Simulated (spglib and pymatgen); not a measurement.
Input:

```yaml
crystal:
  lattice:
    - [-5.33018, 5.33018, 2.39102]
    - [5.33018, -5.33018, 2.39102]
    - [5.33018, 5.33018, -2.39102]
  atoms:
    - { symbol: Ti, position: [0.30389, 0.41966, 0.72355] }
    - { symbol: Ti, position: [0.69611, 0.58034, 0.27645] }
    - { symbol: Ti, position: [0.41966, 0.69611, 0.11577] }
    - { symbol: Ti, position: [0.58034, 0.30389, 0.88423] }
    - { symbol: Ti, position: [0.19611, 0.91966, 0.11577] }
    - { symbol: Ti, position: [0.80389, 0.08034, 0.88423] }
    - { symbol: Ti, position: [0.08034, 0.19611, 0.27645] }
    - { symbol: Ti, position: [0.91966, 0.80389, 0.72355] }
    - { symbol: Ni, position: [0.25000, 0.25000, 0.00000] }
    - { symbol: Ni, position: [0.75000, 0.75000, 0.00000] }
    - { symbol: Bi, position: [0.35795, 0.14205, 0.50000] }
    - { symbol: Bi, position: [0.64205, 0.85795, 0.50000] }
    - { symbol: Bi, position: [0.14205, 0.64205, 0.78410] }
    - { symbol: Bi, position: [0.85795, 0.35795, 0.21590] }
```

Determine the space group and list the independent atoms.

Tetragonal, point group 4/mmm, Pearson symbol tI28; the primitive cell holds 14 atoms. Sites, in one of the equivalent choices of origin:

Space group I4/mcm (No. 140); a = b = 10.660 Å, c = 4.782 Å, α = β = γ = 90.00°

| atom | site | symmetry | x | y | z |
|---|---|---|---|---|---|
| Ti | 16k | m.. | 0.0803 | 0.1961 | 0.0000 |
| Ni | 4a | 422 | 0.0000 | 0.0000 | 0.2500 |
| Bi | 8h | m.2m | 0.3579 | 0.1421 | 0.0000 |

Coordinates from mp-571457 of the Materials Project (computed, not measured). Worked out with spglib and pymatgen to 0.01 Å.
